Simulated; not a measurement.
**GeH2 (model cell, started as rutile): following an unstable mode**

Wanted: the energy along a soft mode of GeH2 (model cell, started as rutile) and the structure at the end.

Calculated with an electronic-structure code; DFT PBEsol, scalar-relativistic, plane waves, PAW.

The structure was built from a prototype and need not be the compound's stable phase.

### Step 1. The structure

The structure is tetragonal, space group P4_2/mnm (No. 136). Conventional cell: a = 4.316 Å, b = 4.316 Å, c = 3.250 Å, α = 90.00°, β = 90.00°, γ = 90.00°. Ge has 2 H at 1.89 Å nearest. Nearest to H lie 1 Ge at 1.89 Å. Farther neighbours are not listed.

### Step 2. The dispersion

The cell comes from relaxations at this level that are not shown. Stability and thermal properties need the whole zone. Linear response on a 2×2×2 q mesh gives force constants as far as a supercell of that size would.

Contents of input.yaml:

```yaml
crystal:
  lattice:
    - [4.3161536403, 0.0, 0.0]
    - [0.0, 4.3161536403, 0.0]
    - [0.0, 0.0, 3.2501309717]
  atoms:
    - { symbol: Ge, position: [0.0, 0.0, 0.0] }
    - { symbol: Ge, position: [0.5, 0.5, 0.5] }
    - { symbol: H, position: [0.3096270202, 0.3096270202, 0.0] }
    - { symbol: H, position: [0.6903729798, 0.6903729798, 0.0] }
    - { symbol: H, position: [0.8096270202, 0.1903729798, 0.5] }
    - { symbol: H, position: [0.1903729798, 0.8096270202, 0.5] }
kpoints:
  mp_grid: { grid: [8, 8, 10] }
hamiltonian:
  xc: pbesol
scf:
  occupations: { method: methfessel_paxton, width: 0.15 }
output:
  eigenvalues: true
phonons:
  method: dfpt
  qmesh: [2, 2, 2]
  temperatures: { t_max: 1000, t_step: 50 }
  qpath:
    path:
      - [[0.0, 0.0, 0.0], [0.0, 0.5, 0.0], [0.5, 0.5, 0.0], [0.0, 0.0, 0.0], [0.0, 0.0, 0.5], [0.0, 0.5, 0.5], [0.5, 0.5, 0.5], [0.0, 0.0, 0.5]]
      - [[0.0, 0.5, 0.0], [0.0, 0.5, 0.5]]
      - [[0.5, 0.5, 0.0], [0.5, 0.5, 0.5]]
    npoints: 10
```

The run is started by

```
dft run input.yaml --threads 8 --pin off --max-ram 14336MiB --backend cpu --events-out ev --progress --plain --runs-dir out
```

Numbers of over 12 decimals in the logs are rounded to 6 here.

Output:

```text
Warning: phonons: the dynamical matrix that this run interpolates holds no multipole term above the dipole-dipole one, and a site of this crystal is no centre of inversion, so its interpolated transverse optical and acoustic branches and sound speeds can stay off near Gamma, and the density of states and the thermodynamics with them. What a run solves at a wave vector of phonons.qpoints, Gamma apart, where the deck admits one, is free of this, and under fd what a larger phonons.supercell samples
Engine: dft, aarch64-unknown-linux-gnu
Pseudopotentials: kind: paw
Pseudopotential: Ge, paw, valence charge 14, recommended cutoff 420 eV (normal), Ge.paw
Pseudopotential: H, paw, valence charge 1, recommended cutoff 420 eV (normal), H.paw
Functional definition: PBEsol
  exchange = pbesol_x
  correlation = pbesol_c
Crystal: 6 atoms, lattice volume = 60.547 Å³
Basis set: ecut = 420 eV, 1171 PW (Γ), exchange–correlation on 60×60×48 points (8 copies of the dense FFT grid, shifted against one another)
Bands: 22, of which v1, the nominal top of the filled ones, is band 16 counted from 1 (15 counted from 0)
Symmetry: 16 space group operations
k-points: 90 of 640
Non-local potential: Ge, projectors of the file, l = 0: 2, l = 1: 2, l = 2: 3, l = 3: 1
Non-local potential: H, projectors of the file, l = 0: 2, l = 1: 1
PAW form: soft (Blöchl's): semilocal exchange-correlation on the pseudo side does not see the compensation charge
PAW frozen core: Ge, regenerated for the run's functional, and the local potential with it (the file was generated under x = pbe(κ = 0.804, μ = 0.219515), c = pbe(β = 0.066725))
PAW one-centre angular grid: Ge, 590 points (default); XC on 64 Gauss nodes
PAW one-centre angular grid: H, 110 points (default); XC on 64 Gauss nodes
Initial density: superposition of atomic densities (neutral atoms: chi_scale 0, normalization atom), corrected by the library's trained network
Initial wavefunctions: pseudopotential atomic-orbital guess
Functional: x = pbesol(κ = 0.804, μ = 0.123457), c = pbesol(β = 0.046)
SCF iter   1: F=—  HF=-8566.751557 eV  |F-HF|=—  |Δ(HF+E_count)|=         —  Δρ=7.97e-3  dr2=2.96e-2  ethr=1.77e-3  ⟨swp⟩=5.1  Hψ=8043  notcnv=0
preconditioner: auto → Kerker (q_TF=auto, 2.453 Å⁻¹)  [metal: Δε(μ)=0.047 eV  Ē_g=21.867 eV  σ=0.150 eV  W_gap=0.26  n_scr=18 (ndim 8)  ℏωp=27.0 eV  f_vac=0.000  D(μ)=1.41/eV (n_scr^D=6)]
SCF iter   2: F=—  HF=-8566.743470 eV  |F-HF|=—  |Δ(HF+E_count)|=   8.09e-3  S|Δr|=    0.00e0  Δρ=4.20e-3  dr2=8.70e-3  ethr=9.24e-5  ⟨swp⟩=1.0  Hψ=2700  notcnv=0
SCF iter   3: F=—  HF=-8566.740679 eV  |F-HF|=—  |Δ(HF+E_count)|=   2.79e-3  S|Δr|=    0.00e0  Δρ=6.81e-4  dr2=1.49e-4  ethr=2.72e-5  ⟨swp⟩=3.0  Hψ=3361  notcnv=0
SCF iter   4: F=—  HF=-8566.740524 eV  |F-HF|=—  |Δ(HF+E_count)|=   1.55e-4  S|Δr|=    0.00e0  Δρ=3.88e-4  dr2=5.42e-5  ethr=4.67e-7  ⟨swp⟩=2.2  Hψ=3143  notcnv=0
SCF iter   5: F=—  HF=-8566.740564 eV  |F-HF|=—  |Δ(HF+E_count)|=   3.99e-5  S|Δr|=    0.00e0  Δρ=1.68e-4  dr2=1.13e-5  ethr=1.70e-7  ⟨swp⟩=2.0  Hψ=3320  notcnv=0
SCF iter   6: F=—  HF=-8566.740555 eV  |F-HF|=—  |Δ(HF+E_count)|=   9.28e-6  S|Δr|=    0.00e0  Δρ=5.09e-5  dr2=1.46e-6  ethr=3.53e-8  ⟨swp⟩=2.0  Hψ=3251  notcnv=0
SCF iter   7: F=—  HF=-8566.740554 eV  |F-HF|=—  |Δ(HF+E_count)|=   6.74e-7  S|Δr|=    0.00e0  Δρ=5.37e-6  dr2=3.10e-8  ethr=4.58e-9  ⟨swp⟩=2.0  Hψ=3320  notcnv=0
SCF iter   8: F=—  HF=-8566.740554 eV  |F-HF|=—  |Δ(HF+E_count)|=   3.86e-9  S|Δr|=    0.00e0  Δρ=2.04e-6  dr2=1.56e-9  ethr=9.69e-11  ⟨swp⟩=2.0  Hψ=3321  notcnv=0
SCF iter   9: F=—  HF=-8566.740554 eV  |F-HF|=—  |Δ(HF+E_count)|=  6.20e-10  S|Δr|=    0.00e0  Δρ=2.65e-7  dr2=3.22e-11  ethr=4.88e-12  ⟨swp⟩=2.0  Hψ=2918  notcnv=0
SCF iter  10: F=-8566.740554 eV  HF=-8566.740554 eV  |F-HF|=1.82e-12  |Δ(HF+E_count)|=  1.27e-11  S|Δr|=    0.00e0  Δρ=2.48e-8  dr2=3.82e-13  ethr=1.00e-12  ⟨swp⟩=7.4  Hψ=8478  notcnv=0
SCF 1 converged in 10 iterations: F = -8566.740554 eV  dr2 = 3.82e-13
  greatest PAW one-centre occupation: 0.998 electrons in one spin orbital (limit 2), on the Ge atom at site 0 (counted from 0), in its partial waves of l = 2
Initial density: read from a saved state, or passed on in memory by an earlier SCF of this step, an earlier step, the calling program or the single point that the run made first
iter 1 solved again at ethr=1.21e-7 eV; its pass at ethr=3.10e-3 eV (dr2=3.86e-5 eV) is discarded
SCF iter   1: F=—  HF=-8566.740554 eV  |F-HF|=—  |Δ(HF+E_count)|=         —  Δρ=3.32e-7  dr2=5.64e-11  ethr=1.21e-7  ⟨swp⟩=2.9  Hψ=12697  notcnv=0
eigensolver tolerance schedule: the retry pair's looser diagonalisation over-reported the residual by 683943.40 of it (diagonalisation noise at an unbounded share of the residual, at the tolerance the schedule requests for it); recorded, not acted on — ethr = c·dr2/N_el stays at c = 1.0e-1
preconditioner: auto → Kerker (q_TF=auto, 2.453 Å⁻¹)  [metal: Δε(μ)=0.062 eV  Ē_g=21.840 eV  σ=0.150 eV  W_gap=0.34  n_scr=18 (ndim 8)  ℏωp=27.0 eV  f_vac=0.000  D(μ)=1.35/eV (n_scr^D=6)]
SCF iter   2: F=—  HF=-8566.740554 eV  |F-HF|=—  |Δ(HF+E_count)|=   1.20e-7  S|Δr|=    0.00e0  Δρ=2.88e-7  dr2=3.19e-11  ethr=1.00e-12  ⟨swp⟩=3.1  Hψ=4679  notcnv=0
SCF iter   3: F=—  HF=-8566.740554 eV  |F-HF|=—  |Δ(HF+E_count)|=  4.91e-11  S|Δr|=    0.00e0  Δρ=1.48e-7  dr2=9.69e-12  ethr=1.00e-12  ⟨swp⟩=1.9  Hψ=4951  notcnv=0
SCF iter   4: F=-8566.740554 eV  HF=-8566.740554 eV  |F-HF|=5.46e-12  |Δ(HF+E_count)|=  1.09e-11  S|Δr|=    0.00e0  Δρ=7.08e-8  dr2=2.67e-12  ethr=1.00e-12  ⟨swp⟩=2.0  Hψ=3777  notcnv=0
SCF 2 converged in 4 iterations: F = -8566.740554 eV  dr2 = 2.67e-12
  greatest PAW one-centre occupation: 0.998 electrons in one spin orbital (limit 2), on the Ge atom at site 1 (counted from 0), in its partial waves of l = 2
phonons: the bands overlap, so this run is a metal and interpolates without the dipole-dipole term. If the crystal is really an insulator or semiconductor, its LO-TO splitting is missing
NSCF: frozen V_eff on 90 k-points
NSCF: frozen V_eff on 204 k-points
DFPT response loops at q = (0, 0, 0) (fractional): preconditioner auto → Kerker (q_TF=auto, 2.453 Å⁻¹) (partly filled bands, converged f_vac=0.000); β = 1.00, the filter's whole step (`scf.mixing.beta` (0.50) is not read by the response loops under this deck's `scf.mixing.preconditioner`; to damp them name `kerker` or `kerker_dos`, under which they read `scf.mixing.beta`, and type it under 1.00, their step now; both keys bind the ground state too); Broyden in place of MSR1
NSCF: frozen V_eff on 408 k-points
DFPT response loops at q = (0, 0, -0.5) (fractional): mixed as the last ones told, above
NSCF: frozen V_eff on 408 k-points
DFPT response loops at q = (0, -0.5, 0) (fractional): mixed as the last ones told, above
NSCF: frozen V_eff on 408 k-points
DFPT response loops at q = (0, -0.5, -0.5) (fractional): mixed as the last ones told, above
NSCF: frozen V_eff on 408 k-points
DFPT response loops at q = (-0.5, -0.5, 0) (fractional): mixed as the last ones told, above
NSCF: frozen V_eff on 408 k-points
DFPT response loops at q = (-0.5, -0.5, -0.5) (fractional): mixed as the last ones told, above
SCF converged after 10 iterations
Stability not checked: this state was not tested for a lower state beside it, because cold or Methfessel-Paxton smearing, or corrected tetrahedra, fill the levels in a way that the test cannot read (fill_not_monotonic; see scf.lower_state_search)
Free energy (F): -8566.740554 eV
Harris-Foulkes:  -8566.740554 eV  (|F-HF|=1.82e-12)
Internal energy: -8566.739779 eV  (E = F + TS)
E sigma→0 (E₀):  -8566.740360 eV
Entropy (-TS):   -0.000775 eV (-0.129 meV/atom)
Fermi energy:    7.140968 eV
--- Per-component energies (eV) ---
  E_band       = -346.082914
  E_kinetic    = 271.396179
  E_local      = -4920.341938  (includes V_loc(G=0)·N_el)
  E_nonlocal   = 838.221638
  E_hartree    = 2125.827608
  E_xc         = -184.217509
  E_vxc        = -173.844619  (∫ρ·V_xc dr)
  E_paw        = -3951.527377  (= ΣΔE_a)
  E_vpaw       = -613.166150  (= ΣTr[D̂ρ^β])
  E_aug_tail   = -0.003212  (compensation charges beyond the density's cutoff)
  E_ewald      = -2747.931040
  E_core_change = 1.835872  (= ΣΔE_core)
  E_smearing   = -0.000775  (= −TS)
  E_closure    = 0.000000  (closes the sum)
  Σ components = -8566.740554   (vs F -8566.740554, Δ=0.00e0)
--- Band table (eV; the first three rows and the last of 90) ---
  k-point 0: bands = [... 12 lower, 1.0863, 1.0863, 5.4195, 8.5799, 9.0323, 9.8880, 9.8880, 12.3198, ... 2 higher]
  k-point 1: bands = [... 12 lower, 1.2048, 1.2048, 4.4086, 9.1704, 9.2129, 9.9352, 9.9352, 10.6166, ... 2 higher]
  k-point 2: bands = [... 12 lower, 1.5470, 1.5470, 2.6241, 8.4250, 9.5849, 9.8609, 9.8609, 10.1129, ... 2 higher]
  k-point 89: bands = [... 12 lower, 1.2300, 1.2300, 1.7669, 1.7669, 5.5296, 5.5296, 13.9744, 13.9744, ... 2 higher]
--- Phonons (Γ-DFPT): 4 representative perturbations + reference (Σ response iterations 15) ---
  ASR residual: 1.188e-5 → 0.000e0 eV/Å²; symmetrization residual: 2.792e-7 eV/Å²
  ASR residual per site (eV/Å²): 1.19e-5 1.19e-5 3.40e-6 3.40e-6 3.40e-6 3.40e-6
  Γ frequencies (cm⁻¹): -553.27 -395.54 0.00 0.00 0.00 95.89 175.40 175.40 296.63 355.77 355.77 558.85 558.85 607.97 607.97 722.24 881.82 1121.42
--- Phonons (arbitrary-q DFPT): 6 irreducible q on the 2×2×2 mesh ---
  q = [0.0000, 0.0000, 0.0000] (star 1, of the zone-centre solve; hermiticity 1.15e-7, symmetrization 3.24e-12): -553.27 -395.54 -0.00 -0.00 0.00 95.89 175.40 175.40 296.63 355.77 355.77 558.85 558.85 607.97 607.97 722.24 881.82 1121.42
  q = [0.0000, 0.0000, -0.5000] (star 1, 4 solved perturbations in 660 linear systems a pass and spin channel, the states on 204 of 640 k-point pairs; hermiticity 5.77e-8, symmetrization 1.09e-12): -828.53 -828.53 80.52 80.52 108.16 108.16 173.81 173.81 308.02 308.02 365.11 365.11 527.94 527.94 673.22 673.22 979.75 979.75
  q = [0.0000, -0.5000, 0.0000] (star 2, 6 solved perturbations on 204 of 640 k-point pairs; hermiticity 1.29e-7, symmetrization 5.29e-13): -329.54 -329.54 41.99 41.99 99.83 99.83 106.50 106.50 394.93 394.93 531.85 531.85 616.22 616.22 672.61 672.61 944.91 944.91
  q = [0.0000, -0.5000, -0.5000] (star 2, 6 solved perturbations on 204 of 640 k-point pairs; hermiticity 3.90e-8, symmetrization 7.09e-14): -675.59 -675.59 10.90 10.90 93.24 93.24 179.52 179.52 374.44 374.44 483.49 483.49 555.00 555.00 729.10 729.10 1009.57 1009.57
  q = [-0.5000, -0.5000, 0.0000] (star 1, 4 solved perturbations in 660 linear systems a pass and spin channel, the states on 204 of 640 k-point pairs; hermiticity 4.12e-8, symmetrization 1.21e-12): -450.78 -450.78 -136.08 -136.08 53.97 53.97 62.18 62.18 190.35 190.35 490.07 490.07 553.72 553.72 574.70 574.70 980.04 980.04
  q = [-0.5000, -0.5000, -0.5000] (star 1, 4 solved perturbations in 660 linear systems a pass and spin channel, the states on 204 of 640 k-point pairs; hermiticity 3.36e-8, symmetrization 8.91e-13): -785.88 -785.88 68.41 68.41 114.43 114.43 175.21 175.21 351.14 351.14 493.57 493.57 574.14 574.14 607.81 607.81 965.70 965.70
  sum rule: each row above includes the acoustic sum rule's correction from the zone centre's row sums; it moved no ω² by more than (0.98 cm⁻¹)²
  mesh force constants: q→R imaginary residual 2.86e-17; ASR residual 1.188e-5 → 0.000e0 eV/Å²; symmetrization residual 2.220e-15 eV/Å²
  interpolated dispersion: 93 rows × 18 modes
  density of states and harmonic sums: on the 14×14×20 q-mesh, interpolated from the force constants of a 2×2×2 supercell (no non-analytic term)
  largest difference from the sums on the solved wave vectors: F 5.10e-2 eV, S 5.99e-5 and C_V 3.73e-5 eV/K
  zero-point energy: 0.396150 eV/cell   skipped modes (ω ≤ 0): 998, of them read as no rigid motion or as one in doubt: 995 (2.485e0 modes/cell left out, lowest -828.53 cm⁻¹)   left out of the sums: 1.38e-1 of the cell's modes: C_V's classical limit lies that fraction below 3 k_B per atom; for a crystal, a wire or a layer, F and S can be off by more, and a phonons.interpolated_qmesh denser along its periods is the remedy for the sampling
```

The job ended after 88 s (8 threads of Arm Neoverse V2, shared host; peak memory 1 GiB).

This step gave:

| Quantity | Value |
| --- | --- |
| volume per atom | 10.09 Å³ |
| gap on the k-mesh | 0 eV |
| sum-rule residual before enforcement | 1.19e-5 eV/Å² |
| lowest frequency on the path | -828.5 cm⁻¹ |
| point group | 4/mmm |
| highest frequency on the path or at a solved wavevector | 1121 cm⁻¹ |
| highest optical mode at the zone centre (no LO-TO term) | 1121 cm⁻¹ |
| lowest optical zone-centre mode | -553.3 cm⁻¹ |
| lowest mode on the q mesh (acoustic modes at Γ apart) | -828.5 cm⁻¹ |

Frequencies (cm⁻¹) solved at each irreducible wavevector; negative means imaginary. Frequencies by wavevector, by row:

| q in reciprocal lattice units | star | mode 1 | mode 2 | mode 3 | mode 4 | mode 16 | mode 17 | mode 18 |
| --- | --- | --- | --- | --- | --- | --- | --- | --- |
| 0 0 0 | 1 | -553.3 | -395.5 | 0 | 0 | 722.2 | 881.8 | 1121 |
| 0 0 -0.5 | 1 | -828.5 | -828.5 | 80.5 | 80.5 | 673.2 | 979.8 | 979.8 |
| 0 -0.5 0 | 2 | -329.5 | -329.5 | 42 | 42 | 672.6 | 944.9 | 944.9 |
| 0 -0.5 -0.5 | 2 | -675.6 | -675.6 | 10.9 | 10.9 | 729.1 | 1010 | 1010 |
| -0.5 -0.5 0 | 1 | -450.8 | -450.8 | -136.1 | -136.1 | 574.7 | 980 | 980 |
| -0.5 -0.5 -0.5 | 1 | -785.9 | -785.9 | 68.4 | 68.4 | 607.8 | 965.7 | 965.7 |

Interpolated from a 2×2×2 q mesh, rough between the solved points. The phonon branches at the labelled points (cm⁻¹):

| point | branch 1 | branch 2 | branch 3 | branch 4 | branch 15 | branch 16 | branch 17 | branch 18 |
| --- | --- | --- | --- | --- | --- | --- | --- | --- |
| Γ | -553 | -396 | 0 | 0 | 608 | 722 | 882 | 1121 |
| halfway | -472 | -347 | -16 | 29 | 615 | 703 | 831 | 1088 |
| X | -330 | -330 | 42 | 42 | 673 | 673 | 945 | 945 |
| halfway | -395 | -395 | 53 | 53 | 614 | 614 | 967 | 967 |
| M | -451 | -451 | -136 | -136 | 575 | 575 | 980 | 980 |
| halfway | -454 | -347 | 11 | 24 | 637 | 665 | 820 | 1070 |
| Γ | -553 | -396 | 0 | 0 | 608 | 722 | 882 | 1121 |
| halfway | -400 | -400 | -318 | -128 | 575 | 667 | 904 | 1073 |
| Z | -828 | -828 | 80 | 80 | 673 | 673 | 980 | 980 |
| halfway | -756 | -756 | 84 | 84 | 699 | 699 | 996 | 996 |
| R | -676 | -676 | 11 | 11 | 729 | 729 | 1010 | 1010 |
| halfway | -733 | -733 | 78 | 78 | 670 | 670 | 989 | 989 |
| A | -786 | -786 | 68 | 68 | 608 | 608 | 966 | 966 |
| halfway | -764 | -721 | 40 | 80 | 678 | 688 | 988 | 998 |
| Z | -828 | -828 | 80 | 80 | 673 | 673 | 980 | 980 |
| jump to X | -330 | -330 | 42 | 42 | 673 | 673 | 945 | 945 |
| halfway | -226 | -226 | -29 | -29 | 686 | 686 | 974 | 974 |
| R | -676 | -676 | 11 | 11 | 729 | 729 | 1010 | 1010 |
| jump to M | -451 | -451 | -136 | -136 | 575 | 575 | 980 | 980 |
| halfway | -400 | -400 | -187 | -187 | 566 | 566 | 967 | 967 |
| A | -786 | -786 | 68 | 68 | 608 | 608 | 966 | 966 |

Symmetry leaves 6 wavevectors to solve. The lowest mode among them, the acoustic zeros apart, lies at q = (0, 0, -0.5) and is imaginary, 828.5i cm⁻¹, so the energy falls along it.

### Step 3. The mode frozen in, largest atomic shift 0 Å

The mode followed lies at q = (-0.5, -0.5, -0.5) with frequency 785.9i cm⁻¹ and is 2-fold degenerate, one of the unstable modes though not the softest. At small amplitude the distorted cell has space group no. 74 by a symmetry search on the positions. The undistorted cell that holds it gives the zero of energy on the same k mesh.

System of this step: GeH2 (model cell, started as rutile). The structure is tetragonal, space group P4_2/mnm (No. 136). Conventional cell: a = 4.316 Å, b = 4.316 Å, c = 3.250 Å, α = 90.00°, β = 90.00°, γ = 90.00°. Ge has 2 H at 1.89 Å nearest. Nearest to H lie 1 Ge at 1.89 Å. Farther neighbours are not listed.

Contents of input.yaml:

```yaml
crystal:
  lattice:
    - [4.3161536403, 0.0, 3.2501309717]
    - [4.3161536403, 0.0, -3.2501309717]
    - [0.0, 4.3161536403, 3.2501309717]
  atoms:
    - { symbol: Ge, position: [0.0, 0.0, 0.0] }
    - { symbol: Ge, position: [0.5, 0.5, 0.0] }
    - { symbol: Ge, position: [0.25, 0.25, 0.5] }
    - { symbol: Ge, position: [0.75, 0.75, 0.5] }
    - { symbol: H, position: [0.0, 0.3096270202, 0.3096270202] }
    - { symbol: H, position: [0.5, 0.8096270202, 0.3096270202] }
    - { symbol: H, position: [0.0, 0.6903729798, 0.6903729798] }
    - { symbol: H, position: [0.5, 0.1903729798, 0.6903729798] }
    - { symbol: H, position: [0.5596270202, 0.25, 0.1903729798] }
    - { symbol: H, position: [0.0596270202, 0.75, 0.1903729798] }
    - { symbol: H, position: [0.9403729798, 0.25, 0.8096270202] }
    - { symbol: H, position: [0.4403729798, 0.75, 0.8096270202] }
kpoints:
  mp_grid: { grid: [8, 8, 8] }
hamiltonian:
  xc: pbesol
scf:
  occupations: { method: methfessel_paxton, width: 0.15 }
output:
  forces: true
  stress: true
  eigenvalues: true
```

Output:

```text
[...]
Crystal: 12 atoms, lattice volume = 121.095 Å³
Basis set: ecut = 420 eV, 2323 PW (Γ), exchange–correlation on 80×80×80 points (8 copies of the dense FFT grid, shifted against one another)
Bands: 44, of which v1, the nominal top of the filled ones, is band 32 counted from 1 (31 counted from 0)
Symmetry: 32 space group operations
[...]
k-points: 59 of 512
[...]
k-point 0: bands = [... 28 lower, 1.7693, 1.7693, 5.4231, 5.5293, 5.5293, 8.5848, 9.0314, 9.8899, ... 8 higher]
  k-point 1: bands = [... 28 lower, 2.5985, 2.5985, 5.2055, 5.7573, 5.7573, 8.6880, 9.1602, 9.3492, ... 8 higher]
  k-point 2: bands = [... 28 lower, 3.8301, 3.8301, 4.6870, 6.3698, 6.3698, 7.8389, 8.9924, 9.8035, ... 8 higher]
  k-point 58: bands = [... 28 lower, 3.0895, 3.0895, 7.5194, 7.5194, 9.3845, 9.3845, 10.4798, 10.4798, ... 8 higher]
[key lines of the parts left out:]
SCF converged after 8 iterations
Free energy (F): -17133.496324 eV
Fermi energy:    7.162601 eV
P = ⅓ Tr σ = 0.1117 GPa (1.117 kbar)
```

Elapsed: 2.2 s, on 8 threads; peak memory 0.69 GiB.

Numbers from this step:

| Item | Value |
| --- | --- |
| pressure | 0.1117 GPa |
| energy from the undistorted cell | 0 meV/atom |

The run ends at a pressure of 0.11 GPa, with forces up to 0.015 eV/Å.

(Continued in part 2 of 2.)

[Logs are printed without paths, hosts, clocks, repeated set-up lines and the standing remarks that a program may print on its own settings, such as how far it seeks lower states.]

[Hosts, paths, dates, database ids (printed as entryN), source tags and the programs' standing remarks are cut or masked in the printed files.]
